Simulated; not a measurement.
# BaHF: complex band structure

Aim: relax a made-up compound, BaHF, and see how good a tunnel barrier it would be. It is built by putting Ba for Ca, F for Cl in the CaHCl structure of space group P4/nmm, with the volume rescaled by atomic radii. The parent structure comes from the Materials Project.

Program: an electronic-structure code. Level of theory: PBE DFT, plane waves, PAW files, in the first sound run; inputs show where later runs differ. Results are calculated unless marked as measured.

Report form: the programs' logs are mostly left out.

The structure was built from a prototype and need not be the compound's stable phase.

## (1) Set-up

Symmetry: P4/nmm, No. 129, tetragonal system. Conventional cell: a = 3.909 Å, b = 3.909 Å, c = 7.070 Å, α = 90.00°, β = 90.00°, γ = 90.00°. Ba has 4 H at 2.38 Å and 5 F at 2.97 to 3.26 Å nearest. Nearest to H lie 4 Ba at 2.38 Å. F has 5 Ba at 2.97 to 3.26 Å and 4 H at 3.14 Å nearest. It derives from CaHCl. Ba for Ca, F for Cl in the CaHCl structure of space group P4/nmm. Farther neighbours and most contacts between anions are not listed.

## (2) Cell and atoms at rest

The substituted atoms don't fit the parent's cell, so cell and atoms relax together. A small smearing keeps the run stable in case the gap closes on the way.

Input file input.yaml:

```yaml
crystal:
  lattice:
    - [3.9089913195, 0.0, 0.0]
    - [0.0, 3.9089913195, 0.0]
    - [0.0, 0.0, 7.069766575]
  atoms:
    - { symbol: Ba, position: [0.0, 0.5, 0.80792328] }
    - { symbol: Ba, position: [0.5, 0.0, 0.19207672] }
    - { symbol: H, position: [0.5, 0.5, 0.0] }
    - { symbol: H, position: [0.0, 0.0, 0.0] }
    - { symbol: F, position: [0.5, 0.0, 0.65283955] }
    - { symbol: F, position: [0.0, 0.5, 0.34716045] }
kpoints:
  mp_grid: { grid: [6, 6, 4] }
scf:
  occupations: { method: gaussian, width: 0.03 }
hamiltonian:
  xc: pbe
output:
  forces: true
  stress: true
relax:
  f_tol: 0.02
  max_steps: 60
  cell: {}
```

Run with:

```sh
$ dft run input.yaml --threads 2 --pin off --max-ram 4096MiB --backend cpu --events-out ev --progress --plain --runs-dir out
```

Elapsed: 20 s, on 2 threads of Arm Neoverse V2, shared host; peak memory 0.4 GiB; 39 s of CPU time.

Step by step:

| step | energy less that of the first step (eV) | largest force component (eV/Å) | pressure (GPa) | volume (Å³) |
| --- | --- | --- | --- | --- |
| 1 | 0.0000 | 3.2213 | 3.78 | 108.03 |
| 2 | -0.9155 | 1.1956 | 0.03 | 110.14 |
| 3 | -1.0722 | 0.4663 | -0.40 | 108.92 |
| 4 | -1.1125 | 0.2835 | -0.29 | 108.09 |
| 5 | -1.1278 | 0.4610 | 1.10 | 105.83 |
| 6 | -1.1573 | 0.0110 | -0.16 | 107.95 |
| 7 | -1.1582 | 0.0052 | 0.02 | 107.59 |
| 8* | -1.1590 | 0.0052 | 0.02 | 107.59 |
| 9 | -1.1591 | 0.0006 | 0.02 | 107.62 |
| 10* | -1.1592 | 0.0006 | 0.02 | 107.62 |

Relaxation steps marked * repeat the geometry before them on a plane-wave basis chosen anew for their cell, so energy and pressure can jump there.

The run keeps the 16 symmetry operations that it works with, so distortions that break them were not tested.

| conventional cell, symmetrised | before | after | change |
| --- | --- | --- | --- |
| a (Å) | 3.909 | 3.964 | +1.4 % |
| b (Å) | 3.909 | 3.964 | +1.4 % |
| c (Å) | 7.070 | 6.850 | -3.1 % |
| volume (Å³/atom) | 18.00 | 17.94 | -0.4 % |

The atoms that moved most (Å, as changes of fractional coordinates times the final cell):

| atom | dx | dy | dz | length |
| --- | --- | --- | --- | --- |
| Ba2 | 0.000 | 0.000 | 0.350 | 0.350 |
| Ba1 | 0.000 | 0.000 | -0.350 | 0.350 |
| F6 | 0.000 | 0.000 | 0.105 | 0.105 |
| F5 | 0.000 | 0.000 | -0.105 | 0.105 |

The relaxed structure:

```xyz
6
Lattice="3.9637 0.0000 0.0000 0.0000 3.9637 0.0000 0.0000 0.0000 6.8498" Properties=species:S:1:pos:R:3 pbc="T T T"
Ba    0.0000    1.9819    5.1844
Ba    1.9819    0.0000    1.6654
H     1.9819    1.9819    0.0000
H     0.0000    0.0000    0.0000
F     1.9819    0.0000    4.3671
F     0.0000    1.9819    2.4826
```

Numbers from this step:

| Property | Result |
| --- | --- |
| free energy | -13554.8525 eV |
| Fermi energy | 7.559 eV |
| pressure | 0.01697 GPa |

The largest force component on a free atom ends at 5.8e-4 eV/Å.

## (3) Band edges

The energy window and the wavevectors of the next steps follow from the band edges, so these are searched first, off the mesh as well.

Input file input.yaml:

```yaml
crystal:
  lattice:
    - [3.9637118933, 0.0, 0.0]
    - [0.0, 3.9637118933, 0.0]
    - [0.0, 0.0, 6.8497817613]
  atoms:
    - { symbol: Ba, position: [0.0, 0.5, 0.7568670498] }
    - { symbol: Ba, position: [0.5, 0.0, 0.2431329502] }
    - { symbol: H, position: [0.5, 0.5, 0.0] }
    - { symbol: H, position: [0.0, 0.0, 0.0] }
    - { symbol: F, position: [0.5, 0.0, 0.6375585949] }
    - { symbol: F, position: [0.0, 0.5, 0.3624414051] }
kpoints:
  mp_grid: { grid: [6, 6, 4] }
  band_path: { path: [VBM, CBM], npoints: 30 }
scf:
  occupations: { method: fixed }
hamiltonian:
  xc: pbe
output:
  eigenvalues: true
  write_potential: true
  write_density: true
  volumetric_format: npy
  elf: true
```

Wall time 8.1 s (2 threads); peak memory 0.36 GiB.

This step gave:

```yaml
free_energy: -13554.8527 eV
fermi_energy: 5.908 eV
gap_on_the_k_mesh: 3.304 eV
gap_on_path: 3.292 eV, by band count; negative where bands overlap
direct_gap_on_path: 3.304 eV
edge_places_on_path: 0, 0.9465 1/A along the path
```

The electronic bands at the labelled points (eV, zero at the Fermi level (highest filled level under fixed occupations); v1 is the highest filled band, c1 the lowest empty one):

| point | v4 | v3 | v2 | v1 | c1 | c2 | c3 | c4 |
| --- | --- | --- | --- | --- | --- | --- | --- | --- |
| VBM | -3.30 | -3.13 | -0.67 | 0.01 | 3.67 | 4.17 | 5.28 | 5.54 |
| halfway | -3.16 | -3.13 | -1.33 | -0.04 | 3.99 | 3.99 | 4.89 | 5.29 |
| CBM | -3.13 | -3.13 | -0.74 | 0.00 | 3.30 | 3.75 | 5.65 | 6.05 |

Valence density in the ac plane at fractional y = 0.000, with atoms of Ba and H and F within 0.2 Å of it. It is the smooth field of the valence electrons, not physical close to the nuclei.

Ten steps, logarithmic in the rise over the least value, from '_' (0 e/Å³) to '@' (12 e/Å³), each cell a mean:
```
==--::..______________..::==
--::....______________..::--
......__________________....
....______________________..
__________..........________
________..::------::..______
______..::==**##**==::..____
______..--**%%@@%%++--..____
______..==##@@@@%%**--..____
______..--**%%%%##++::..____
______..::==++**++--..______
________..::::--::....______
__________....::....________
________..::::::::::..______
______..::--======--::..____
____..::==++++++++==--::____
____..--==++====++++==::..__
____..--++++--::==++==--..__
____..--==++==--==++==--..__
__....--==++++==++++==::....
......::--==++++++==--::....
::::....::--------::::..::::
==--::..................::--
++==::....__________....--==
```
Columns run along a (4.0 Å), rows up along c (6.8 Å). Atoms in or near the plane, at fractional coordinates: Ba at (0.50, 0.24), H at (0.00, 0.00), F at (0.50, 0.64).

Electrostatic potential energy in the ac plane at fractional y = 0.000, with atoms of Ba and H and F within 0.2 Å of it. With pseudopotentials it is smooth inside the atoms' cores, unlike the true potential.

Ten even steps from '_' (-36 eV) to '@' (11 eV), each cell a mean:
```
::**@@@@@@@@@@@@@@@@@@@@@@++
%%@@@@@@@@@@@@@@@@@@@@@@@@@@
@@@@@@@@@@@@@@@@@@@@@@@@@@@@
@@@@@@@@@@@@@@@@@@@@@@@@@@@@
@@@@@@@@@@@@@@@@@@@@@@@@@@@@
@@@@@@@@@@@@@@@@@@@@@@@@@@@@
@@@@@@@@@@%%==--++@@@@@@@@@@
@@@@@@@@@@==____..**@@@@@@@@
@@@@@@@@@@--______++@@@@@@@@
@@@@@@@@@@++..__..##@@@@@@@@
@@@@@@@@@@%%**==**@@@@@@@@@@
@@@@@@@@@@@@@@@@@@@@@@@@@@@@
@@@@@@@@@@@@@@@@@@@@@@@@@@@@
@@@@@@@@%%%%######%%%%@@@@@@
@@@@@@%%##++======**##%%@@@@
@@@@%%##++::......--**%%%%@@
@@@@%%**--..______..==##%%@@
@@@@%%++::________..--**%%@@
@@@@%%**::________..--**%%@@
@@@@%%##==..______::==##%%@@
@@@@@@%%**--::::::==**%%@@@@
@@@@@@@@%%**++++++##%%@@@@@@
==##@@@@@@%%%%%%%%%%@@@@@@**
__==@@@@@@@@@@@@@@@@@@@@%%--
```
Columns run along a (4.0 Å; values clipped at the 3rd and 97th percentile), rows up along c (6.8 Å). Atoms in or near the plane, at fractional coordinates: Ba at (0.50, 0.24), H at (0.00, 0.00), F at (0.50, 0.64).

ELF in the ac plane at fractional y = 0.000, with atoms of Ba and H and F within 0.2 Å of it. It is the smooth field of the valence electrons, not physical close to the nuclei.

Values in units of 1e-1, 24 rows by 14 columns, each cell a mean:
```
10.0 10.0  9.9  8.2  3.1  0.4  0.1  0.1  0.1  0.9  4.6  9.1  9.9 10.0
10.0  9.9  9.6  7.3  2.5  0.4  0.1  0.1  0.1  0.7  3.8  8.3  9.8  9.9
 8.8  8.4  6.6  3.2  0.8  0.2  0.2  0.2  0.2  0.3  1.2  4.2  7.5  8.6
 4.3  3.7  2.0  0.7  0.3  0.4  0.7  0.9  0.6  0.3  0.3  1.0  2.6  3.9
 0.8  0.7  0.4  0.3  0.8  2.3  3.6  4.0  3.4  1.8  0.6  0.3  0.5  0.7
 0.2  0.2  0.3  0.8  2.9  5.6  6.8  7.1  6.6  4.8  2.2  0.5  0.2  0.2
 0.1  0.1  0.5  2.2  5.5  7.6  8.0  8.0  8.0  7.1  4.6  1.5  0.3  0.1
 0.1  0.2  0.9  3.7  6.8  8.0  7.2  6.4  7.6  7.9  6.1  2.6  0.4  0.1
 0.1  0.2  1.2  4.3  7.1  7.9  6.5  5.0  7.0  7.9  6.5  3.3  0.6  0.2
 0.1  0.2  1.2  4.0  6.7  8.0  7.6  7.1  7.8  7.7  6.0  3.1  0.6  0.1
 0.1  0.1  0.8  2.7  5.3  7.2  7.9  8.0  7.8  6.7  4.6  2.0  0.4  0.1
 0.1  0.1  0.3  0.8  1.9  3.4  4.4  4.8  4.2  2.9  1.6  0.6  0.2  0.1
 0.1  0.1  0.1  0.3  0.5  0.8  1.1  1.2  1.0  0.7  0.4  0.2  0.1  0.1
 0.1  0.1  0.3  1.1  2.3  3.5  4.1  4.3  4.0  3.1  1.9  0.8  0.2  0.1
 0.1  0.2  1.1  3.8  6.4  7.7  8.1  8.1  8.0  7.4  5.8  2.9  0.6  0.1
 0.1  0.3  2.8  6.7  8.5  8.6  7.9  7.4  8.1  8.7  8.2  5.7  1.5  0.2
 0.1  0.6  4.1  7.9  8.8  7.4  3.8  2.3  4.7  8.2  8.7  7.1  2.5  0.4
 0.2  0.7  4.3  8.0  8.6  5.4  0.8  0.3  1.6  7.1  8.7  7.3  2.7  0.5
 0.5  0.7  3.4  7.5  8.6  5.9  1.4  0.4  2.2  7.4  8.6  6.6  2.1  0.6
 2.5  1.5  2.2  5.9  8.4  8.0  5.8  4.6  6.4  8.4  8.0  4.7  1.5  1.7
 7.7  5.2  2.2  3.3  6.8  8.5  8.7  8.7  8.7  8.2  5.8  2.6  2.8  6.1
 9.8  9.0  5.0  2.1  3.5  6.5  7.9  8.2  7.7  5.6  2.8  2.5  6.5  9.3
10.0 10.0  8.7  4.0  1.4  2.0  3.4  4.0  3.1  1.6  1.6  5.5  9.5 10.0
10.0 10.0  9.7  6.7  1.9  0.6  0.6  0.7  0.6  0.7  3.0  8.1  9.9 10.0
```
Columns run along a (4.0 Å), rows up along c (6.8 Å). Atoms in or near the plane, at fractional coordinates: Ba at (0.50, 0.24), H at (0.00, 0.00), F at (0.50, 0.64).

The searched edges give 3.29 eV, against 3.30 eV on the mesh.

## (4) Complex bands

This step: PBE DFT, plane waves, PAW files; complex bands by layer matching along the plane's normal.

The same crystal is laid in a cell whose first two vectors span the (100) plane (indices of the standard conventional cell, whose axes can be ordered otherwise than in the bulk input). At fixed energy and wavevector in the plane the solver finds all kz, real and complex. A few wavevectors are listed, (0, 0), (0, -0.5) and (-0.1042, -0.5) in units of the plane's reciprocal vectors; the slowest state needn't be among them.

Input file input.yaml:

```yaml
crystal:
  lattice:
    - [3.963711893, 0.0, 0.0]
    - [0.0, 6.849781761, 0.0]
    - [0.0, 0.0, 3.963711893]
  atoms:
    - { symbol: Ba, position: [0.5, 0.7568670498, 0.0] }
    - { symbol: Ba, position: [0.0, 0.2431329502, 0.5] }
    - { symbol: H, position: [0.5, 0.0, 0.5] }
    - { symbol: H, position: [0.0, 0.0, 0.0] }
    - { symbol: F, position: [0.0, 0.6375585949, 0.5] }
    - { symbol: F, position: [0.5, 0.3624414051, 0.0] }
kpoints:
  mp_grid: { grid: [6, 4, 6] }
scf:
  occupations: { method: fixed }
hamiltonian:
  xc: pbe
output:
  eigenvalues: true
  transmission:
    leads: [[0, 0]]
    kpoints: [[0.0, 0.0], [0.0, -0.5], [-0.1042, -0.5]]
    e_range: [-1.0, 4.29]
    de: 0.09
```

Elapsed: 65 s, on 2 threads; peak memory 0.68 GiB.

Numbers from this step:

- level to which the leads are filled: 1.652 eV from the Fermi level
- decay constant at the filling level, zone centre: 0.4293 Å⁻¹
- decay constant at the filling level, slowest listed point: 0.4293 Å⁻¹

K parallel (0, 0); values up to 1.5 1/Å, a degenerate pair printed once or twice; energies at which all values exceed this have no row. The Im kz of the slowest decaying states by energy, zero at the highest filled level on the SCF mesh:

| energy (eV) | decay 1 (Å⁻¹) | decay 2 (Å⁻¹) | decay 3 (Å⁻¹) | decay 4 (Å⁻¹) |
| --- | --- | --- | --- | --- |
| -1.00 | 0.467 | 0.536 | 0.734 | 0.749 |
| -0.82 | 0.443 | 0.502 | 0.733 | 0.741 |
| -0.55 | 0.398 | 0.491 | 0.728 | 0.729 |
| -0.37 | 0.354 | 0.509 | 0.719 | 0.724 |
| -0.19 | 0.281 | 0.529 | 0.708 | 0.719 |
| -0.01 | 0.120 | 0.546 | 0.697 | 0.713 |
| 0.08 | 0.220 | 0.553 | 0.690 | 0.709 |
| 0.26 | 0.299 | 0.567 | 0.677 | 0.701 |
| 0.44 | 0.341 | 0.578 | 0.663 | 0.692 |
| 0.71 | 0.380 | 0.592 | 0.639 | 0.675 |
| 0.89 | 0.397 | 0.598 | 0.622 | 0.663 |
| 1.07 | 0.409 | 0.604 | 0.605 | 0.649 |
| 1.34 | 0.422 | 0.577 | 0.609 | 0.624 |
| 1.52 | 0.427 | 0.557 | 0.605 | 0.611 |
| 1.70 | 0.431 | 0.537 | 0.585 | 0.612 |
| 1.88 | 0.432 | 0.516 | 0.562 | 0.611 |
| 2.15 | 0.430 | 0.482 | 0.525 | 0.608 |
| 2.33 | 0.427 | 0.458 | 0.497 | 0.603 |
| 2.51 | 0.421 | 0.433 | 0.468 | 0.598 |
| 2.78 | 0.392 | 0.407 | 0.420 | 0.587 |
| 2.96 | 0.362 | 0.385 | 0.394 | 0.577 |
| 3.14 | 0.328 | 0.347 | 0.378 | 0.566 |
| 3.41 | 0.268 | 0.282 | 0.344 | 0.546 |
| 3.59 | 0.217 | 0.228 | 0.315 | 0.530 |
| 3.77 | 0.144 | 0.155 | 0.277 | 0.512 |
| 4.04 | 0.190 | 0.480 | 0.706 | 0.862 |
| 4.22 | 0.0630 | 0.453 | 0.680 | 0.843 |

K parallel (0, -0.5); values up to 1.5 1/Å, a degenerate pair printed once or twice; energies at which all values exceed this have no row. Im kz of the slowest decaying states against energy, zero at the highest filled level on the SCF mesh:

| energy (eV) | decay 1 (Å⁻¹) | decay 2 (Å⁻¹) | decay 3 (Å⁻¹) | decay 4 (Å⁻¹) |
| --- | --- | --- | --- | --- |
| -1.0000 | 0.340 | 0.453 | 0.575 | 0.702 |
| -0.7300 | 0.427 | 0.504 | 0.692 | 0.728 |
| -0.4600 | 0.388 | 0.431 | 0.678 | 0.723 |
| -0.2800 | 0.347 | 0.491 | 0.667 | 0.718 |
| -0.0100 | 0.125 | 0.560 | 0.648 | 0.708 |
| 0.2600 | 0.307 | 0.606 | 0.625 | 0.695 |
| 0.5300 | 0.372 | 0.600 | 0.640 | 0.679 |
| 0.7100 | 0.398 | 0.581 | 0.659 | 0.666 |
| 0.9800 | 0.425 | 0.551 | 0.643 | 0.682 |
| 1.2500 | 0.445 | 0.519 | 0.614 | 0.699 |
| 1.5200 | 0.461 | 0.484 | 0.580 | 0.712 |
| 1.7900 | 0.448 | 0.473 | 0.539 | 0.721 |
| 1.9700 | 0.421 | 0.480 | 0.508 | 0.724 |
| 2.2400 | 0.378 | 0.459 | 0.488 | 0.725 |
| 2.5100 | 0.329 | 0.408 | 0.490 | 0.723 |
| 2.7800 | 0.270 | 0.356 | 0.486 | 0.717 |
| 2.9600 | 0.220 | 0.319 | 0.480 | 0.711 |
| 3.2300 | 0.103 | 0.257 | 0.465 | 0.700 |
| 3.5000 | 0.178 | 0.442 | 0.686 | 0.687 |
| 3.7700 | 0.409 | 0.651 | 0.670 | 0.775 |
| 4.0400 | 0.362 | 0.613 | 0.650 | 0.740 |

K parallel (-0.1042, -0.5); values up to 1.5 1/Å, a degenerate pair printed once or twice; energies at which all values exceed this have no row. Im kz of the slowest decaying states against energy, zero at the highest filled level on the SCF mesh:

| energy (eV) | decay 1 (Å⁻¹) | decay 2 (Å⁻¹) | decay 3 (Å⁻¹) | decay 4 (Å⁻¹) |
| --- | --- | --- | --- | --- |
| -1.00 | 0.392 | 0.475 | 0.567 | 0.733 |
| -0.82 | 0.276 | 0.454 | 0.524 | 0.728 |
| -0.55 | 0.415 | 0.440 | 0.717 | 0.827 |
| -0.37 | 0.379 | 0.483 | 0.707 | 0.794 |
| -0.19 | 0.323 | 0.545 | 0.696 | 0.782 |
| -0.01 | 0.147 | 0.590 | 0.683 | 0.773 |
| 0.08 | 0.204 | 0.609 | 0.676 | 0.768 |
| 0.26 | 0.304 | 0.641 | 0.660 | 0.758 |
| 0.44 | 0.352 | 0.642 | 0.669 | 0.748 |
| 0.71 | 0.395 | 0.613 | 0.703 | 0.731 |
| 0.89 | 0.414 | 0.592 | 0.718 | 0.723 |
| 1.07 | 0.429 | 0.570 | 0.704 | 0.738 |
| 1.34 | 0.445 | 0.536 | 0.679 | 0.754 |
| 1.52 | 0.454 | 0.513 | 0.660 | 0.761 |
| 1.70 | 0.462 | 0.489 | 0.638 | 0.764 |
| 1.88 | 0.464 | 0.469 | 0.613 | 0.764 |
| 2.15 | 0.424 | 0.479 | 0.568 | 0.761 |
| 2.33 | 0.395 | 0.486 | 0.533 | 0.756 |
| 2.51 | 0.365 | 0.491 | 0.495 | 0.750 |
| 2.78 | 0.312 | 0.434 | 0.496 | 0.738 |
| 2.96 | 0.271 | 0.393 | 0.494 | 0.717 |
| 3.14 | 0.221 | 0.351 | 0.488 | 0.696 |
| 3.41 | 0.105 | 0.284 | 0.468 | 0.663 |
| 3.59 | 0.232 | 0.448 | 0.641 | 0.685 |
| 3.77 | 0.168 | 0.423 | 0.618 | 0.669 |
| 4.04 | 0.373 | 0.580 | 0.640 | 0.644 |
| 4.22 | 0.330 | 0.553 | 0.593 | 0.625 |

At the listed wavevectors the last open channel is at -0.01 eV and the next at +3.32 eV on the grid. At +1.61 eV, the grid energy nearest the filling level (the middle of the gap on the SCF mesh), the slowest state at the listed wavevectors decays with κ = 0.429 Å⁻¹, its amplitude falling by e over 2.3 Å. Through 1 nm of this crystal that state's transmission falls by exp(−2 × 0.429 Å⁻¹ × 10 Å) = 1.9e-4.

## (5) Band edges at another level

This step: PBEsol DFT, plane waves, PAW files.

The edges again with PBEsol, at the same atoms.

Input file input.yaml:

```yaml
crystal:
  lattice:
    - [3.9637118933, 0.0, 0.0]
    - [0.0, 3.9637118933, 0.0]
    - [0.0, 0.0, 6.8497817613]
  atoms:
    - { symbol: Ba, position: [0.0, 0.5, 0.7568670498] }
    - { symbol: Ba, position: [0.5, 0.0, 0.2431329502] }
    - { symbol: H, position: [0.5, 0.5, 0.0] }
    - { symbol: H, position: [0.0, 0.0, 0.0] }
    - { symbol: F, position: [0.5, 0.0, 0.6375585949] }
    - { symbol: F, position: [0.0, 0.5, 0.3624414051] }
kpoints:
  mp_grid: { grid: [6, 6, 4] }
  band_path: { path: [VBM, CBM], npoints: 30 }
scf:
  occupations: { method: fixed }
hamiltonian:
  xc: pbesol
output:
  eigenvalues: true
```

Wall time 8.3 s (2 threads); peak memory 0.36 GiB; 16 s of CPU time.

This step gave:

- free energy: -13364.7091 eV
- Fermi energy: 5.826 eV
- gap on the k-mesh: 3.148 eV
- gap on path: 3.133 eV, by band count; negative where bands overlap
- direct gap on path: 3.150 eV
- edge places on path: 0, 0.9526 1/A along the path

The electronic bands at the labelled points (eV, zero at the Fermi level (highest filled level under fixed occupations); v1 is the highest filled band, c1 the lowest empty one):

| point | v4 | v3 | v2 | v1 | c1 | c2 | c3 | c4 |
| --- | --- | --- | --- | --- | --- | --- | --- | --- |
| VBM | -3.34 | -3.16 | -0.68 | 0.01 | 3.59 | 4.03 | 5.06 | 5.40 |
| halfway | -3.20 | -3.17 | -1.37 | -0.04 | 3.82 | 3.87 | 4.74 | 5.10 |
| CBM | -3.16 | -3.16 | -0.77 | 0.00 | 3.15 | 3.53 | 5.51 | 5.92 |

The searched edges give 3.13 eV, against 3.15 eV on the mesh.

(Part 1 of 2 ends here.)

[Logs are printed without paths, hosts, clocks, repeated set-up lines and the standing remarks that a program may print on its own settings, such as how far it seeks lower states.]

[Hosts, paths, dates, database ids (printed as entryN), source tags and the programs' standing remarks are cut or masked in the printed files.]
